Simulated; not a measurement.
# Bethe-Salpeter calculation for Zn3SbN3 (Cm)

Aim: the lowest excitons of Zn3SbN3 (Cm), their binding, and the absorption edge.

Main program and level: unnamed code; G0W0 and the Bethe-Salpeter equation on PBE, plane waves, PAW.

### Step 1. The starting structure

Symmetry: Cm, No. 8, monoclinic system. The conventional cell has a = 6.788 Å, b = 6.566 Å, c = 5.577 Å, α = 90.00°, β = 125.21°, γ = 90.00°. Nearest to Zn lie 3 N at 1.95 to 1.96 Å. Nearest to Zn lie 3 N at 1.97 to 2.00 Å. Nearest to Sb lie 3 N at 2.04 to 2.06 Å. Nearest to N lie 3 Zn at 1.96 to 2.00 Å and 1 Sb at 2.06 Å. N has 3 Zn at 1.95 to 1.97 Å and 1 Sb at 2.04 Å nearest. Farther neighbours and most contacts between anions are not listed.

As a file:

```cif
data_structure
_symmetry_space_group_name_H-M 'P 1'
_symmetry_Int_Tables_number 1
_cell_length_a 4.7221
_cell_length_b 4.7221
_cell_length_c 5.5766
_cell_angle_alpha 114.484
_cell_angle_beta 114.484
_cell_angle_gamma 88.101
_cell_volume 101.54
loop_
_atom_site_label
_atom_site_type_symbol
_atom_site_fract_x
_atom_site_fract_y
_atom_site_fract_z
_atom_site_occupancy
Zn1 Zn 0.64266 0.64266 0.11808 1
Zn2 Zn 0.75601 0.31486 0.51983 1
Zn3 Zn 0.31486 0.75601 0.51983 1
Sb4 Sb 0.06051 0.06051 0.00241 1
N5 N 0.41104 0.94206 0.29988 1
N6 N 0.94206 0.41104 0.29988 1
N7 N 0.69872 0.69872 0.81219 1
```

The cell and positions are those that the Materials Project relaxed with its own functionals (PBE, PBE+U or r2SCAN), kept fixed. Spin-orbit coupling is left out unless a step names it.

### Step 2. The shift of the conduction bands

Now the one-shot GW correction: screening in the RPA, then the self-energy of the levels asked for. This step takes PAW set soft_1 files.

This step: G0W0 on PBE, plane waves, PAW; PAW set soft_1.

input.yaml

```yaml
crystal:
  lattice:
    - [3.3938895471, -3.283248115, 0.0]
    - [3.3938895471, 3.283248115, 0.0]
    - [-3.2155964401, 0.0, 4.5561292986]
  atoms:
    - { symbol: Zn, position: [0.64265811, 0.64265811, 0.11808447] }
    - { symbol: Zn, position: [0.75601403, 0.31486041, 0.51982585] }
    - { symbol: Zn, position: [0.31486041, 0.75601403, 0.51982585] }
    - { symbol: Sb, position: [0.06050886, 0.06050886, 0.00241463] }
    - { symbol: "N", position: [0.41103526, 0.94206134, 0.29988336] }
    - { symbol: "N", position: [0.94206134, 0.41103526, 0.29988336] }
    - { symbol: "N", position: [0.698722, 0.698722, 0.81219049] }
kpoints:
  mp_grid: { grid: [4, 4, 4] }
hamiltonian:
  xc: pbe
  pseudopotentials: { kind: paw, paw: { folder: soft_1 } }
scf:
  occupations: { method: fixed }
gw:
  n_empty_bands: 804
  ecut_chi: 230.0
  qp_bands: [v2, c2]
  qp_kpoints: band_edges
  screening: { model: contour_deformation }
```

Started as:

```bash
$ dft run input.yaml --threads 2 --pin off --max-ram 92160MiB --backend cuda --events-out ev --progress --plain --runs-dir out --devices 1 --max-vram 13GiB
```

Numbers of over 12 decimals in the logs are rounded to 6 here.

Output:

```text
GPUs: using 1 of 1 available (devices: 1).
Engine: dft, x86_64-unknown-linux-gnu
Pseudopotentials: kind: paw
Pseudopotential: Zn, paw, valence charge 12, recommended cutoff 420 eV (normal), soft_1/Zn.paw
Pseudopotential: Sb, paw, valence charge 15, recommended cutoff 420 eV (normal), soft_1/Sb.paw
Pseudopotential: N, paw, valence charge 5, recommended cutoff 420 eV (normal), soft_1/N.paw
Functional definition: PBE
  parameter kappa = 0.804
  parameter beta = 0.066725
  exchange = pbe_x(kappa = kappa, mu = beta*pi^2/3)
  correlation = pbe_c(beta = beta)
device memory: the entry about to start is reckoned to put 1.4 GiB on a device that reports 33.6 GiB free (of which the cap on the GPU budget leaves the run 13.0 GiB)
GPU FFT provider: cuFFT
GPU libraries: cuBLAS 13.8.2, cuFFT 12.4.0, cuSOLVER 12.3.4
Crystal: 7 atoms, lattice volume = 101.538 Å³
Basis set: ecut = 420 eV, 1987 PW (Γ)
Bands: 40, of which v1, the nominal top of the filled ones, is band 33 counted from 1 (32 counted from 0)
Symmetry: 2 space group operations
Space group: Cm (ITA 8), of the structure as read, at distance tolerance 4.7e-5 Å
k-points: 24 of 64 (time reversal used)
Non-local potential: Zn, projectors of the file, l = 0: 2, l = 1: 2, l = 2: 3, l = 3: 1
Non-local potential: Sb, projectors of the file, l = 0: 2, l = 1: 2, l = 2: 2, l = 3: 1
Non-local potential: N, projectors of the file, l = 0: 2, l = 1: 2, l = 2: 1
PAW form: soft (Blöchl's): semilocal exchange-correlation on the pseudo side does not see the compensation charge
PAW one-centre angular grid: Zn, 590 points (default); XC on 64 Gauss nodes
[...]
gw.qp_kpoints: band_edges: 19 of 24 stored k-points solved, in 1 pass; an edge of the gap read off the rows below is read off those points alone
    valence top: of the k-points left out ik 16 came nearest to being solved in a further pass, in band 33 (counted from 1, as in the quasiparticle table): it holds the edge there only if its correction is more favourable than any solved in that band by at least 0.517 eV; those differ by 0.075 eV
    conduction bottom: of the k-points left out ik 11 came nearest to being solved in a further pass, in band 34 (counted from 1, as in the quasiparticle table): it holds the edge there only if its correction is more favourable than any solved in that band by at least 0.872 eV; those differ by 0.177 eV
    ik  band        ε_KS         Σx   Σc(E_QP)       V_xc       Z   E_QP_lin       E_QP  E_QP is
     0    32      7.6413   -25.2702     3.6018   -20.9073  0.7270     6.8652     6.8802  root
     0    33      7.9778   -25.3477     3.4112   -21.1778  0.7337     7.2055     7.2192  root
     0    34     10.8624   -10.7158    -3.7083   -14.5119  0.7788    10.9502    10.9501  root
     0    35     11.8003   -13.2262    -3.5880   -16.9492  0.7589    11.9357    11.9354  root
     1    32      7.6157   -25.2692     3.6219   -20.9011  0.7253     6.8551     6.8695  root
     1    33      8.3549   -23.5305     2.7505   -20.0887  0.7396     7.6540     7.6637  root
     1    34      9.9926   -11.6020    -3.2922   -14.9433  0.7806    10.0417    10.0416  root
     1    35     11.9221   -10.3239    -4.1249   -14.6183  0.7619    12.0923    12.0916  root
[...]
23    32      7.9664   -26.6342     3.8065   -22.0748  0.7267     7.2001     7.2135  root
    23    33      8.4089   -25.8767     3.5226   -21.6702  0.7258     7.7148     7.7250  root
    23    34     11.7638    -9.1635    -4.1541   -13.4518  0.7659    11.8983    11.8980  root
    23    35     12.5638   -10.0490    -4.3401   -14.5820  0.7468    12.7579    12.7568  root
[key lines of the parts left out:]
SCF converged after 12 iterations
Free energy (F): -17592.767496 eV
Fermi energy:    8.560593 eV
```

Elapsed: 2.4 min, on 1 × NVIDIA H100 80GB HBM3 (shared by 6 runs) with 2 threads of AMD EPYC 7R13 (Zen 3), shared host; peak memory 4.5 GiB.

In the SCF lines HF is the Harris–Foulkes energy and dr2 the Hartree energy of the density residual, in eV; the loop may stop once dr2 is under the threshold and the program's other checks hold. Hψ counts applications of the Hamiltonian.

This step gave:

```
bands summed                                 : 837
RPA ε∞ on this mesh (eigenvalues)            : 7.162, 8.111, 8.150
plane waves in the screening matrix          : 787
q-points in the mesh                         : 64
G0W0 gap on the mesh                         : 2.184 eV
k of the valence top                         : 0.25, -0.25, 0
k of the conduction bottom                   : 0, 0, 0.25
starting gap on the mesh                     : 1.432 eV
Z at the valence top                         : 0.7383
Z at the conduction bottom                   : 0.7806
least direct G0W0 gap on the computed points : 2.378 eV
```

The gap on the mesh goes from 1.43 eV to 2.18 eV, a correction of +0.75 eV. Between the two edge states, bare exchange in place of the xc potential would open the gap by 7.02 eV, and correlation takes back 6.26 eV.

The least gap on the mesh changes by +0.752 eV and the levels at the start's least direct gap part by 0.740 eV; the latter is taken as a rigid shift (scissors) of the empty bands in the next step.

### Step 3. Excitons and spectrum

Light makes an electron and a hole together. The Bethe-Salpeter equation adds their screened attraction and their exchange, in a window of bands around the gap. The screening is rebuilt for this mesh, statically, with 164 empty bands and 150 eV, which need not match the G0W0 run that gave the shift.

This step: Bethe-Salpeter equation with static RPA screening on PBE, plane waves, PAW; PAW set soft_1.

input.yaml, as its differences from that of step 2:

```diff
@@ -14,3 +14,3 @@
 kpoints:
-  mp_grid: { grid: [4, 4, 4] }
+  mp_grid: { grid: [6, 6, 4] }
 hamiltonian:
@@ -21,6 +21,14 @@
 gw:
-  n_empty_bands: 804
-  ecut_chi: 230.0
-  qp_bands: [v2, c2]
-  qp_kpoints: band_edges
-  screening: { model: contour_deformation }
+  n_empty_bands: 164
+  ecut_chi: 150
+  qp_bands: [v1, c1]
+  qp_kpoints: []
+  bse:
+    transition_bands: [v10, c6]
+    qp_source: scissors
+    spin: both
+    broadening: 0.15
+    e_max: 8
+    de: 0.05
+    n_excitons: 12
+    scissors: 0.74
```

Output:

```text
GPUs: using 1 of 1 available (devices: 1).
[...]
GPU FFT provider: cuFFT
GPU libraries: cuBLAS 13.8.2, cuFFT 12.4.0, cuSOLVER 12.3.4
Crystal: 7 atoms, lattice volume = 101.538 Å³
Basis set: ecut = 420 eV, 1987 PW (Γ)
Bands: 40, of which v1, the nominal top of the filled ones, is band 33 counted from 1 (32 counted from 0)
[... 1 set-up line left out ...]
[...]
k-points: 47 of 144 (time reversal used)
[...]
GPU buffer pool allocated for 40960 grid points (all kernels)
[...]
SCF iter   1: F=—  HF=-17594.624632 eV  |F-HF|=—  |Δ(HF+E_count)|=         —  Δρ=7.68e-2  dr2=7.41e0  ethr=3.10e-3  ⟨swp⟩=4.9  Hψ=7396  notcnv=0  defer=225
[...]
SCF iter  12: F=-17592.769171 eV  HF=-17592.769171 eV  |F-HF|=9.67e-9  |Δ(HF+E_count)|=   5.53e-9  Δρ=4.52e-6  dr2=1.91e-8  ethr=1.52e-10  ⟨swp⟩=9.4  Hψ=8229  notcnv=0
SCF 1 converged in 12 iterations: F = -17592.769171 eV  dr2 = 1.91e-8
[...]
NSCF: frozen V_eff on 47 k-points, pencils in batches of 32, up to order 160
[...]
NSCF: frozen V_eff on 47 k-points
G₀W₀ screening: q 1/47
[... further progress lines ...]
BSE kernel: spin channel 1/2
BSE solve: spin channel 1/2
BSE kernel: spin channel 2/2
BSE solve: spin channel 2/2
[...]
SCF converged after 12 iterations
Free energy (F): -17592.769171 eV
[...]
Internal energy: -17592.769171 eV  (E = F + TS)
E sigma→0 (E₀):  -17592.769171 eV
Fermi energy:    8.498251 eV
[...]
--- Band table (eV; the first three rows and the last of 47) ---
  k-point 0: bands = [... 29 lower, 5.9502, 7.2888, 7.6403, 7.9770, 10.8622, 11.8000, 12.5907, 12.9970, ... 3 higher]
  k-point 1: bands = [... 29 lower, 6.4635, 7.3543, 7.6147, 8.3542, 9.9924, 11.9220, 12.2159, 13.1081, ... 3 higher]
  k-point 2: bands = [... 29 lower, 7.0047, 7.1850, 7.3881, 8.2864, 10.3841, 11.2202, 11.4814, 13.4597, ... 3 higher]
  k-point 46: bands = [... 29 lower, 7.2657, 7.4229, 7.9655, 8.4078, 11.7636, 12.5636, 13.1680, 13.3225, ... 3 higher]
--- G₀W₀: static screening alone, 144 q-points, 164 empty bands' worth ---
[...]
no quasiparticle row is asked (gw.qp_kpoints: []): no self-energy is formed
--- BSE, the full Hamiltonian: transition bands 24..39 (1-based), QP source scissors Δ = 0.7400 eV, η = 0.1500 eV ---
  direct gap over the transition bands E_g = 2.3782 eV
  independent-particle ε₂ (isotropic): the first peak in photon energy that reaches 0.5 of the largest value on the photon grid stands at 3.3500 eV
  singlet: D = 8640 transitions (at most N_k N_v N_c = 144·10·6), matrices of 597.23 MB by symmetry, their asymmetry as assembled 3.17e-18
    solver: dense (8640 poles)
    ε₂ (isotropic): the first peak in photon energy that reaches 0.5 of the largest value on the photon grid stands at 2.6500 eV
    lowest excitons Ω (binding E_g − Ω): Ω1 = 2.1851 eV (0.1931 eV) Ω2 = 2.1883 eV (0.1899 eV) Ω3 = 2.5864 eV (-0.2082 eV)
  triplet (exchange-off; dark — its exciton energies are the physical product): D = 8640 transitions (at most N_k N_v N_c = 144·10·6), matrices of 597.23 MB by symmetry, their asymmetry as assembled 3.17e-18
    solver: dense (8640 poles)
[...]
```

It took 3.2 min on 1 × NVIDIA H100 80GB HBM3 (shared by 6 runs) with 2 threads; peak memory 3.1 GiB.

This step gave:

```yaml
rpa_eps_infinity_on_this_mesh_eigenvalues: 6.976, 7.835, 8.015
lowest_singlet_exciton: 2.185 eV
binding_of_the_lowest_state_below_the_direct_gap: 0.1931 eV
first_strong_exciton_over_a_fiftieth_of_the_strongest_listed: 2.185 eV
direct_gap_of_the_transition_levels: 2.378 eV
transitions_in_the_window: 8640
lowest_triplet_exciton: 2.174 eV
triplet_binding: 0.2038 eV
```

The binding is 0.88 times the screened Coulomb term of one mesh cell (0.22 eV), so it is not shown settled.

The lowest singlet stands at 2.185 eV, 0.193 eV under the least direct gap on its mesh.

Singlet. Lines of the exciton spectrum (strongest = 100):

```
position (eV)                   label  weight, relative
        2.185        binding 0.193 eV                45
        2.188        binding 0.190 eV                20
        2.586  0.208 eV above the gap               100
        2.589  0.211 eV above the gap                44
        2.618  0.240 eV above the gap                32
        2.620  0.242 eV above the gap               0.8
        2.622  0.244 eV above the gap                12
        2.683  0.305 eV above the gap                12
        2.693  0.315 eV above the gap                29
        2.699  0.321 eV above the gap               8.1
        2.703  0.325 eV above the gap               1.1
        2.708  0.330 eV above the gap               0.5
```

Labels count from the least direct gap. A state built on deeper or higher bands can be bound though it lies near or above that gap.

Lorentzian half-width 0.15 eV; transition window only. Limits: finite bands, cutoff and mesh; d shell near the gap, gap tends to lie low; no spin-orbit coupling; exciton not shown settled in the k mesh. Table of ε₂ by photon energy; read off at these points:

```
photon energy (eV)  BSE xx  BSE yy  BSE zz  no interaction, no local fields xx  no interaction, no local fields yy  no interaction, no local fields zz
             0.000       0       0       0                                   0                                   0                                   0
             0.250  0.0276  0.0319  0.0318                              0.0179                              0.0208                              0.0205
             0.500  0.0573  0.0661  0.0662                              0.0369                              0.0428                              0.0422
             0.750  0.0921   0.106   0.107                              0.0581                              0.0672                              0.0665
             1.000   0.136   0.155   0.158                              0.0835                              0.0959                              0.0956
             1.250   0.198   0.220   0.231                               0.116                               0.132                               0.133
             1.500   0.298   0.316   0.348                               0.161                               0.179                               0.185
             1.750   0.501   0.475   0.589                               0.235                               0.247                               0.269
             2.000    1.16   0.789    1.38                               0.388                               0.355                               0.442
             2.250    2.38    1.65    2.82                               0.946                               0.562                                1.07
             2.500    3.45    5.64    3.76                                1.28                                1.11                                1.43
             2.750    5.32    6.63    6.70                                2.00                                3.48                                2.15
             2.950    6.64    8.75    6.81                                3.28                                4.05                                3.95
             3.000    6.51    8.96    6.82                                3.64                                4.23                                4.35
             3.250    5.63    9.32    7.79                                4.85                                6.04                                5.39
             3.450    6.76    11.3    10.7                                4.65                                6.76                                5.37
             3.500    7.19    11.2    10.9                                4.45                                7.01                                5.38
             3.750    9.17    9.01    11.2                                4.87                                9.41                                7.39
             4.000    7.67    7.86    8.32                                7.27                                8.90                                10.6
             4.250    8.82    7.94    6.98                                7.38                                8.22                                9.43
             4.500    7.59    8.10    6.39                                8.53                                7.80                                7.86
             4.600    7.23    8.13    6.53                                8.93                                7.54                                7.38
             4.750    6.78    7.77    6.33                                7.98                                7.51                                6.77
             5.000    6.45    7.35    6.48                                7.02                                8.09                                6.57
             5.250    5.59    5.98    6.36                                7.34                                8.27                                7.34
             5.500    5.24    5.39    5.82                                6.42                                7.44                                7.04
             5.750    5.38    4.87    5.26                                5.94                                6.78                                6.86
             6.000    4.64    4.24    4.71                                5.94                                6.29                                6.52
             6.250    4.98    4.32    4.48                                5.42                                5.31                                5.83
             6.500    4.63    3.88    4.18                                5.78                                5.29                                5.21
             6.750    4.16    4.91    3.88                                5.59                                4.55                                5.13
             7.000    3.70    4.37    3.71                                5.39                                5.31                                5.09
             7.250    3.66    3.77    3.47                                4.96                                5.43                                4.82
             7.500    3.45    3.29    3.42                                4.87                                5.13                                4.42
             7.750    3.09    2.89    3.01                                4.62                                4.76                                4.55
             8.000    2.74    2.74    2.68                                4.41                                4.29                                4.19
```

### Step 4. Outcome

```yaml
direct_gap_of_the_transition_levels: 2.378 eV
lowest_singlet_exciton: 2.185 eV (not shown settled in the k mesh)
binding_of_the_lowest_state_below_the_direct_gap: 0.193 eV (not shown settled in the k mesh)
first_strong_exciton_over_a_fiftieth_of_the_strongest_listed: 2.185 eV (not shown settled in the k mesh)
lowest_triplet_exciton: 2.174 eV (not shown settled in the k mesh)
bse_settings: 6×6×4 mesh, bands v10 to c6, scissors 0.74 eV, screening to 150 eV, broadening 0.15 eV
known_limits: not at the basis limit; d shell near the gap, gap tends to lie low; no spin-orbit coupling
```

What this shows: The lowest singlet lies at 2.185 eV, 0.193 eV below the direct gap of 2.378 eV and is bright. The lowest triplet lies 11 meV below the lowest singlet; electron-hole exchange lifts the singlet. Averaged over the axes and within the window, the tallest peak of ε₂ lies at 4.1 eV without the electron-hole interaction and at 3.7 eV with it (not always the same feature), and its height goes from 9.3 to 9.9; the share of the area under ε₂ that lies below the direct gap goes from 2 % (broadening alone) to 4 %. One cell of this mesh carries a screened Coulomb term of about 0.22 eV (Madelung constant of a cube times e² over ε∞ and the supercell's size, a rough estimate for this lattice), and the binding is 0.88 times that, so much of it may be the mesh's own, and it is not shown settled. A rigid shift treats all transitions alike. In the G0W0 table the openings from the upper filled bands to the empty bands at the same k run from +0.74 to +0.97 eV (median +0.87), where the shift is +0.74 eV, so peaks stand off by such differences. Screening is static and electronic alone, with no phonons, and the spectrum holds only transitions inside the band window. A d shell, filled or nearly so, lies near the gap. One-shot GW converges very slowly in bands there, not always from below, and on a semilocal start the gap tends to come out low; starts rich in exact exchange can overshoot instead. The many-body steps are scalar-relativistic: spin-orbit coupling is not in them.

[Paths, hosts, dates, memory and timing lines, banners, echoed tables and standing remarks are left out of the program output.]

[Logs are printed without paths, hosts, clocks, repeated set-up lines and the standing remarks that a program may print on its own settings, such as how far it seeks lower states.]

[Runs of the session that timed out or met a known fault of the program may be left out.]

[Cells called generated may have been cut or substituted from an entry of the Crystallography Open Database or the Materials Project.]

[Hosts, paths, dates, database ids (printed as entryN), source tags and the programs' standing remarks are cut or masked in the printed files.]
